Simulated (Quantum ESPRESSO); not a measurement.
Quantum ESPRESSO run on NaF (Fm-3m, 2 atoms in the cell): dielectric-response calculation.

Method of the run: PBE, SSSP 1.1.2 precision (PBE) pseudopotentials (plane waves; Quantum ESPRESSO 7.5).

```xyz
2
Lattice="-2.3219 0.0000 2.3219 0.0000 2.3219 2.3219 -2.3219 2.3219 0.0000" Properties=species:S:1:pos:R:3 pbc="T T T"
Na     0.0000     0.0000     0.0000
F     -2.3219     2.3219     2.3219
```

Reference input (self-consistent single point, DFT, PBE, plane waves, SSSP 1.1.2 precision (PBE) pseudopotentials): ecutwfc = 75 Ry; occupations = smearing; smearing = fermi-dirac; degauss = 0.000734986 Ry; potentials = {Na: Na_ONCV_PBE-1.0.oncvpsp.upf, F: F.oncvpsp.upf}; K_POINTS = automatic 9 9 9 0 0 0; conv_thr = 1e-08 Ry. This run's input differs from it in these lines:

```diff
@@ -14,5 +14,4 @@
    ecutwfc = 75,
-   occupations = 'smearing',
-   smearing = 'fermi-dirac',
-   degauss = 0.000734986,
+   occupations = 'fixed',
+   nbnd = 10,
 /
@@ -28,3 +27,3 @@
 K_POINTS automatic
-9 9 9  0 0 0
+12 12 12  1 1 1
```

Step 2 (ph.x):

```fortran
phonons at the zone centre
&inputph
   prefix = 'scf',
   outdir = './out',
   tr2_ph = 1.0d-14,
   trans = .false.,
   epsil = .true.,
   zeu = .true.,
/
0.0 0.0 0.0
```

Output, abridged:

Output of step 1:

```
     Self-consistent Calculation

     iteration #  1     ecut=    75.00 Ry     beta= 0.70

     total energy              =    -134.65260646 Ry
     estimated scf accuracy    <       0.20669892 Ry

     iteration #  2     ecut=    75.00 Ry     beta= 0.70

     total energy              =    -134.70486587 Ry
     estimated scf accuracy    <       0.17118526 Ry

     iteration #  3     ecut=    75.00 Ry     beta= 0.70

     total energy              =    -134.73998345 Ry
     estimated scf accuracy    <       0.00133208 Ry

   [... 2 blocks of this kind left out ...]

     iteration #  6     ecut=    75.00 Ry     beta= 0.70

     total energy              =    -134.74011301 Ry
     estimated scf accuracy    <       0.00000039 Ry

     iteration #  7     ecut=    75.00 Ry     beta= 0.70
     End of self-consistent calculation

     Number of k-points >= 100: set verbosity='high' to print the bands.

     highest occupied, lowest unoccupied level (ev):     1.2405    7.6150

!    total energy              =    -134.74011307 Ry
     estimated scf accuracy    <          8.0E-09 Ry

     convergence has been achieved in   7 iterations

     Forces acting on atoms (cartesian axes, Ry/au):

     atom    1 type  1   force =     0.00000000    0.00000000    0.00000000
     atom    2 type  2   force =     0.00000000    0.00000000    0.00000000

     Total force =     0.000000     Total SCF correction =     0.000000

          total   stress  (Ry/bohr**3)                   (kbar)     P=       12.57
   0.00008548   0.00000000   0.00000000           12.57        0.00        0.00
   0.00000000   0.00008548  -0.00000000            0.00       12.57       -0.00
   0.00000000  -0.00000000   0.00008548            0.00       -0.00       12.57

   JOB DONE.
```

Output of step 2:

```
     Reading xml data from directory:

     ./out/scf.save/

     G-vector sticks info
     --------------------
     sticks:   dense  smooth     PW     G-vecs:    dense   smooth      PW
     Sum         805     805    253                14841    14841    2685

     Reading collected, re-writing distributed wavefunctions in ./out/

     Number and degeneracy of irreps per q-point
       N         xq(1)         xq(2)         xq(3)   N irreps
       1   0.000000000   0.000000000   0.000000000       2
        3   3

     Calculation of q =    0.0000000   0.0000000   0.0000000

     phonons at the zone centre

     bravais-lattice index     =            2
     lattice parameter (alat)  =       8.7757  a.u.
     unit-cell volume          =     168.9594 (a.u.)^3
     number of atoms/cell      =            2
     number of atomic types    =            2
     kinetic-energy cut-off    =      75.0000  Ry
     charge density cut-off    =     300.0000  Ry
     convergence threshold     =      1.0E-14
     beta                      =       0.7000
     number of iterations used =            4
     Exchange-correlation= PBE
                           (   1   4   3   4   0   0   0)

     crystal axes: (cart. coord. in units of alat)
               a(1) = ( -0.5000  0.0000  0.5000 )
               a(2) = (  0.0000  0.5000  0.5000 )
               a(3) = ( -0.5000  0.5000  0.0000 )

     reciprocal axes: (cart. coord. in units 2 pi/alat)
               b(1) = ( -1.0000 -1.0000  1.0000 )
               b(2) = (  1.0000  1.0000  1.0000 )
               b(3) = ( -1.0000  1.0000 -1.0000 )

     Atoms inside the unit cell:

     Cartesian axes

     site n.  atom      mass           positions (alat units)
        1  Na     22.9898   tau(    1) = (    0.00000    0.00000    0.00000  )
        2  F      18.9984   tau(    2) = (   -0.50000    0.50000    0.50000  )

     49 Sym.Ops. (with q -> -q+G )

     G cutoff =  585.2253  (  14841 G-vectors)     FFT grid: ( 36, 36, 36)
     number of k points=   182

     ./Na_ONCV_PBE-1.0.oncvpsp.upf
     Pseudo is Norm-conserving, Zval =  9.0
     Using radial grid of 1992 points,  4 beta functions with:

     ./F.oncvpsp.upf
     Pseudo is Norm-conserving + core correction, Zval =  7.0
     Using radial grid of  832 points,  5 beta functions with:

     Mode symmetry, O_h (m-3m)  point group:

     Electric field:
     Dielectric constant
     Born effective charges as d Force / d E

     Atomic displacements:
     There are    2 irreducible representations

     Representation     1      3 modes -  To be done

     Representation     2      3 modes -  To be done

     Electric Fields Calculation

      iter #   1   av.it.:   5.2
      thresh= 1.000E-02 alpha_mix =  0.700 |ddv_scf|^2 =  1.615E-08

      iter #   2   av.it.:  10.3
      thresh= 1.271E-05 alpha_mix =  0.700 |ddv_scf|^2 =  1.532E-09

   [... 2 blocks of this kind left out ...]

      iter #   5   av.it.:  10.7
      thresh= 4.511E-08 alpha_mix =  0.700 |ddv_scf|^2 =  2.448E-15

     End of electric fields calculation

          Dielectric constant in cartesian axis

          (       1.886969601      -0.000000000       0.000000000 )
          (      -0.000000000       1.886969601      -0.000000000 )
          (       0.000000000      -0.000000000       1.886969601 )

          Effective charges (d Force / dE) in cartesian axis without acoustic sum rule applied (asr)

           atom    1  Na    Mean Z*:        1.01624
      Ex  (        1.01624       -0.00000       -0.00000 )
      Ey  (       -0.00000        1.01624       -0.00000 )
      Ez  (       -0.00000       -0.00000        1.01624 )
           atom    2  F     Mean Z*:       -1.01583
      Ex  (       -1.01583        0.00000        0.00000 )
      Ey  (        0.00000       -1.01583       -0.00000 )
      Ez  (        0.00000       -0.00000       -1.01583 )

          Effective charges Sum: Mean:        0.00040
              0.00040       -0.00000       -0.00000
             -0.00000        0.00040       -0.00000
             -0.00000       -0.00000        0.00040

          Effective charges (d Force / dE) in cartesian axis with asr applied:
           atom    1  Na    Mean Z*:        1.01603
      E*x (        1.01603       -0.00000       -0.00000 )
      E*y (       -0.00000        1.01603       -0.00000 )
      E*z (       -0.00000        0.00000        1.01603 )
           atom    2  F     Mean Z*:       -1.01603
      E*x (       -1.01603        0.00000        0.00000 )
      E*y (        0.00000       -1.01603        0.00000 )
      E*z (        0.00000       -0.00000       -1.01603 )
   JOB DONE.
```

The run converged in 7 iterations. 

Summary of the result:
* **Free energy E − TS**: -1833.2326 eV
* **Top of the valence band (on the code's own zero)**: 1.24 eV
* **Gap on the k-point mesh**: 6.37 eV
* **Pressure**: 1.26 GPa
* **ε∞ at this k-point mesh, which may be far from converged in small-gap cells (xx, yy, zz)**: 1.89, 1.89, 1.89
* **Born charges at this mesh (mean of the diagonal, e)**: Na 1.02, F -1.02

The starting cell has typed, rounded lattice constants, without a prior relaxation at this level. Its lattice was rescaled by up to half a per cent. The shifted mesh does not hold Γ, so a gap read on it misses any band edge there.
